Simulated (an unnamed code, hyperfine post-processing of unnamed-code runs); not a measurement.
# MnSi2O5: paramagnetic NMR shifts, part 2 of 2

Aim: the shifts that the unpaired electrons of Mn give to the NMR lines of 29Si and 17O in MnSi2O5 at 320 K.

DFT, PBEsol+U, plane-wave PAW, default files, collinear spin, scalar-relativistic.

So far, absolute magnetization (μB): step 2 (the ferromagnetic state) 10.0.

## 5. From fields to shifts (continued)

29Si MAS at 11.7 T (99.0 MHz), 40 kHz, 320 K; contact and dipolar shift alone, no orbital or quadrupolar part; lines under 1.5 % of the strongest are left out. NMR lines, with heights relative to the strongest:

```
position (ppm)         label  intensity
         248.9      Si(2) -6        2.4
         652.8      Si(2) -5        8.0
         656.5      Si(1) -4        2.3
        1056.6      Si(2) -4         21
        1060.3      Si(1) -3         11
        1460.5      Si(2) -3         37
        1464.2      Si(1) -2         37
        1864.3      Si(2) -2         36
        1868.0      Si(1) -1         71
        2268.2      Si(2) -1         45
        2271.9  Si(1) centre         95
        2672.0  Si(2) centre         57
        2675.7      Si(1) +1        100
        3075.9      Si(2) +1         44
        3079.6      Si(1) +2         30
        3479.7      Si(2) +2         34
        3483.4      Si(1) +3        8.2
        3883.6      Si(2) +3         38
        4287.4      Si(2) +4         21
        4691.3      Si(2) +5        8.4
        5095.1      Si(2) +6        2.6
```

## 6. A run that failed

One trial run was spoilt on purpose (mixing far too weak).

input.yaml reads:

```yaml
crystal:
  lattice:
    - [3.166, -4.0805, 0.0]
    - [3.166, 4.0805, 0.0]
    - [-2.72564, 0.0, 5.99223]
  atoms:
    - { symbol: Mn, position: [0.3209502358, 0.6790497642, 0.25], spin: 5.0 }
    - { symbol: Mn, position: [0.6790497642, 0.3209502358, 0.75], spin: 5.0 }
    - { symbol: Si, position: [0.3232290591, 0.6767709409, 0.75] }
    - { symbol: Si, position: [0.6767709409, 0.3232290591, 0.25] }
    - { symbol: Si, position: [0.0, 0.0, 0.0] }
    - { symbol: Si, position: [0.0, 0.0, 0.5] }
    - { symbol: O, position: [0.300287194, 0.8858347121, 0.6016322777] }
    - { symbol: O, position: [0.1141652879, 0.699712806, 0.8983677223] }
    - { symbol: O, position: [0.699712806, 0.1141652879, 0.3983677223] }
    - { symbol: O, position: [0.8858347121, 0.300287194, 0.1016322777] }
    - { symbol: O, position: [0.3530827208, 0.2506681016, 0.0904738348] }
    - { symbol: O, position: [0.7493318984, 0.6469172792, 0.4095261652] }
    - { symbol: O, position: [0.6469172792, 0.7493318984, 0.9095261652] }
    - { symbol: O, position: [0.2506681016, 0.3530827208, 0.5904738348] }
    - { symbol: O, position: [0.0659274826, 0.9340725174, 0.25] }
    - { symbol: O, position: [0.9340725174, 0.0659274826, 0.75] }
magnetization:
  spin_polarized: true
kpoints:
  mp_grid: { grid: [5, 5, 4] }
scf:
  lower_state_search: "off"
  occupations: { method: fermi_dirac, width: 0.02 }
  mixing: { algorithm: anderson, beta: 0.005, ndim: 1 }
  max_iter: 100
hamiltonian:
  xc: pbesol
  hubbard: [{ species: Mn, l: d, u_eff: 3.9 }]
output:
  efg:
    contact_densities: true
    quadrupole_moments_barn: { Mn: 0.33, O: -0.02558 }
  forces: true
```

Started as:

```sh
dft run input.yaml --threads 4 --pin off --max-ram 8192MiB --backend cpu --events-out ev --progress --plain --runs-dir out
```

Numbers of over 12 decimals in the logs are rounded to 6 here.

What it wrote:

```text
Mn: projections on atomic orbitals take those of the free atom [Ne] 3s2 3p6 3d5 4s2, of charge +0.00 (hamiltonian.pseudopotentials.projection_atoms); the dataset's partial waves leave at most 9.0e-7 of an orbital's norm unspanned inside its sphere
Si: projections on atomic orbitals take those of the free atom [Ne] 3s2 3p2, of charge +0.00 (hamiltonian.pseudopotentials.projection_atoms); the dataset's partial waves leave at most 6.1e-8 of an orbital's norm unspanned inside its sphere
O: projections on atomic orbitals take those of the free atom [He] 2s2 2p4, of charge +0.00 (hamiltonian.pseudopotentials.projection_atoms); the dataset's partial waves leave at most 1.9e-8 of an orbital's norm unspanned inside its sphere
Engine: dft, aarch64-unknown-linux-gnu
Pseudopotentials: kind: paw
Pseudopotential: Mn, paw, valence charge 15, recommended cutoff 420 eV (normal), Mn.paw
Pseudopotential: Si, paw, valence charge 4, recommended cutoff 420 eV (normal), Si.paw
Pseudopotential: O, paw, valence charge 6, recommended cutoff 420 eV (normal), O.paw
Functional definition: PBEsol
[...]
SCF iter  61: F=—  HF=-15849.034870 eV  |F-HF|=—  |Δ(HF+E_count)|=   6.59e-2  Δρ=5.39e-2 (↑5.39e-2 ↓4.69e-2)  dr2=1.90e1  dr2_m=4.82e-2  M=10.000 μB ∫|m|=10.001 μB  ethr=9.43e-7  ⟨swp⟩=1.0  Hψ=12871  notcnv=0
Mixer restart at iter 61: flushing history
iteration 61: the SCF's residuals had fallen too slowly under its mixing. It goes on by minimising its free energy, and can end on another state than longer mixing would; under `scf.algorithm: density_mixing` no SCF does so, but by `scf.convergence.dm_fallback`
SCF iter  62: F=—  HF=-15845.965218 eV  |F-HF|=—  |Δ(HF+E_count)|=    3.07e0  Δρ=5.22e-2 (↑5.22e-2 ↓2.94e-2)  dr2=6.50e0  dr2_m=4.66e-1  M=10.000 μB ∫|m|=10.009 μB  ethr=9.43e-7  ⟨swp⟩=10.9  Hψ=51775  notcnv=0
SCF iter  63: F=—  HF=-15843.696227 eV  |F-HF|=—  |Δ(HF+E_count)|=    2.27e0  Δρ=4.57e-3 (↑4.57e-3 ↓4.33e-3)  dr2=1.09e-1  dr2_m=4.13e-4  M=10.000 μB ∫|m|=10.009 μB  ethr=9.43e-7  ⟨swp⟩=10.8  Hψ=39536  notcnv=0
SCF iter  64: F=—  HF=-15843.655862 eV  |F-HF|=—  |Δ(HF+E_count)|=   4.04e-2  Δρ=2.32e-4 (↑2.32e-4 ↓2.10e-4)  dr2=1.83e-4  dr2_m=4.76e-6  M=10.000 μB ∫|m|=10.009 μB  ethr=9.43e-7  ⟨swp⟩=8.2  Hψ=31777  notcnv=0
SCF iter  65: F=—  HF=-15843.655813 eV  |F-HF|=—  |Δ(HF+E_count)|=   4.89e-5  Δρ=6.81e-5 (↑6.81e-5 ↓4.91e-5)  dr2=1.31e-5  dr2_m=5.93e-7  M=10.000 μB ∫|m|=10.009 μB  ethr=1.73e-7  ⟨swp⟩=4.7  Hψ=19624  notcnv=0
```

Run time: 2 min. Hardware: 4 threads of Arm Neoverse V2, shared host; peak memory 2.2 GiB.

It was cut off at its time limit. It gives no fields.

## 7. Results

* spin of Mn: 2.50
* Weiss constant, mean field (rough, not used): -22 K
* 29Si contact shift at 320 K, Θ = 0 K: 2270, 2670 ppm
* 17O contact shift at 320 K, Θ = 0 K: 22200, 11300, 12100 ppm

At 320 K the Mn moments shift 29Si on Si(1) by 2270 ppm, 29Si on Si(2) by 2670 ppm, 17O on O(1) by 22200 ppm, 17O on O(2) by 11300 ppm and 17O on O(3) by 12100 ppm, scaled with a pure Curie law. No measured Weiss constant is at hand, and the one from single flips is too rough to scale with, so the shifts are given for a pure Curie law; each 30 K of Θ would move them by about 9 %. The calculated Θ of -22 K would multiply them by 0.94. Over the levels shown that keep the moment, the field at Si(1) runs from 0.310 T (r2SCAN) to 0.464 T (PBEsol +U Mn 3.9 eV). 1 further run of this session (trial settings, or flips that did not finish) is not shown. All this holds only well above the ordering temperature and the strongest exchange, neither of which is computed. The orbital (chemical) shift and the pseudocontact shift from g anisotropy are not included. For anions bound to the magnetic ion the point-dipole anisotropy lacks the spin in their own p orbitals, and their lines are broad and relax fast. The dipole sum is for a spherical crystallite; bulk susceptibility, which broadens real lines, and quadrupolar couplings are left out.

[Logs are printed without paths, hosts, clocks, repeated set-up lines and the standing remarks that a program may print on its own settings, such as how far it seeks lower states.]

[Hosts, paths, dates, database ids (printed as entryN), source tags and the programs' standing remarks are cut or masked in the printed files.]
